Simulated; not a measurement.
DFT, LDA, plane waves, the program's default PAW files, spin-polarised: Ce4Se3O4, supercell, atoms displaced (from the phase in space group 38, mp-552177) (O8Se6Ce8), 22 atoms, spin-polarised from a ferromagnetic start (1 μB on Ce). Basis and mesh were picked for this test and aren't claimed converged.

| Quantity | Result |
|---|---|
| cell | 8.61, 13.26, 6.63 Å; 34.7, 90, 90° |
| distance to the nearest atom | 2.21 to 2.97 Å |
| task | single point |
| k mesh | 2×2×4 |
| hamiltonian.xc | lda |
| kind of files | paw |
| scf.occupations.method | fermi_dirac |
| scf.occupations.width | 0.05 eV |
| output.forces | true |
| magnetization.spin_polarized | true |
| binding of workers (--pin) | off |
| k-point pools (--kpoint-pools) | 1 |
| memory maximum (--max-ram) | 8GiB |
| accuracy | medium (default) |
| basis.precision | auto (default) |
| basis.xc_grid | 1 (default) |
| scf.eigensolver.kind | auto (default) |
| scf.convergence.dr2_threshold | 1e-07 (default) |
| scf.lower_state_search | light (default) |
| k-points after symmetry (for each spin) | 12 |
| bands at the start | 190 |
| electrons | 240 |
| plane waves at Γ | 8449 |
| cutoff (eV) | 420 |
| FFT grid | 60×90×45 |
| symmetry operations | 1 |

Settings of this run: scf.mixing.algorithm = auto, scf.mixing.preconditioner = kerker_dos; 4 threads.

```
iteration  dr2 (eV)     Hψ
---------  --------  -----
1            3.91e1  18086
2            2.18e1   7334
3            2.07e0   9932
4            1.47e0   8386
5            1.05e0   9599
6           6.18e-1   9357
7           2.01e-1   9915
8           1.37e-1   9175
9           9.39e-2   6285
10          2.74e-2   6845
11          1.17e-2   8789
12          6.70e-3   8979
13          3.55e-3   8681
14          2.28e-3   6998
…                 …      …
22          2.81e-5   7496
23          1.07e-5   7390
24          8.06e-6   7247
25          5.97e-6   6144
26          3.12e-6   6839
27          1.76e-6   7398
28          7.84e-7   7340
29          3.91e-7   7201
…                 …      …
35          1.79e-8   7376
36          1.18e-8   6140
37          8.25e-9   7423
38          7.04e-9   6340
39          2.79e-9   7190
40          1.29e-9   7416
41         9.04e-10   5184
42          2.32e-8   9349
```

It converged after 42 SCF iterations (all cycles of the run, searches included).

**Question.** The cycle is slow. Which setting should be changed?

**Answer.** One answer among several that fit: scf.mixing.preconditioner = local_kerker (17 SCF iterations (all cycles of the run, searches included)), all else kept. The other changes of this size gave: scf.mixing.preconditioner = auto (default) (22); scf.mixing.preconditioner = kerker (22); scf.mixing.preconditioner = none (25). The first change moves the result by: energy under 0.001 meV/atom, forces (largest component) 0.056 meV/Å, magnetization under 0.001 μB/atom, absolute magnetization under 0.001 μB/atom. Counts are of single runs.

Keys are those of the program.
